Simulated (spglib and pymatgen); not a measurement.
```
CELL_PARAMETERS angstrom
     -4.76340     5.63504     2.76987
      4.76340    -5.63504     2.76987
      4.76340     5.63504    -2.76987
ATOMIC_POSITIONS crystal
  Y  0.86618 0.26625 0.13243
  Y  0.13382 0.73375 0.86757
  Y  0.63382 0.76625 0.40007
  Y  0.36618 0.23375 0.59993
  Co 0.75000 0.75000 0.00000
  Co 0.25000 0.25000 0.00000
  Co 0.36214 0.89194 0.25408
  Co 0.63786 0.10806 0.74592
  Co 0.13786 0.39194 0.52980
  Co 0.86214 0.60806 0.47020
  Si 0.60069 0.34185 0.94254
  Si 0.39931 0.65815 0.05746
  Si 0.89931 0.84185 0.74116
  Si 0.10069 0.15815 0.25884
  Si 0.02356 0.25000 0.77356
  Si 0.97644 0.75000 0.22644
  Si 0.47644 0.25000 0.22644
  Si 0.52356 0.75000 0.77356
  Si 0.75000 0.25000 0.50000
  Si 0.25000 0.75000 0.50000
```

Write the same structure as an XYZ file.


```xyz
20
Lattice="-4.7634 5.6350 2.7699 4.7634 -5.6350 2.7699 4.7634 5.6350 -2.7699" Properties=species:S:1:pos:R:3 pbc="T T T"
Y     -2.2269     4.1269     2.7699
Y      6.9903     1.5082     0.0000
Y      2.5365     1.5082     2.7699
Y      2.2269     4.1269     0.0000
Co     0.0000     0.0000     4.1548
Co     0.0000     0.0000     1.3849
Co     3.7339    -1.5537     2.7699
Co     1.0295     7.1887     0.0000
Co     3.7339     1.5537     0.0000
Co     1.0295     4.0813     2.7699
Si     3.2567     6.7698     0.0000
Si     1.5067    -1.1348     2.7699
Si     3.2567     4.5003     2.7699
Si     1.5067     1.1348     0.0000
Si     4.7634     3.0830    -1.3849
Si     0.0000     2.5520     4.1548
Si     0.0000     2.5520     1.3849
Si     4.7634     3.0830     1.3849
Si     0.0000     5.6350     1.3849
Si     4.7634     0.0000     1.3849
```

Structure: Materials Project mp-20618, relaxed with DFT. Analysis: spglib and pymatgen, 0.01 Å.
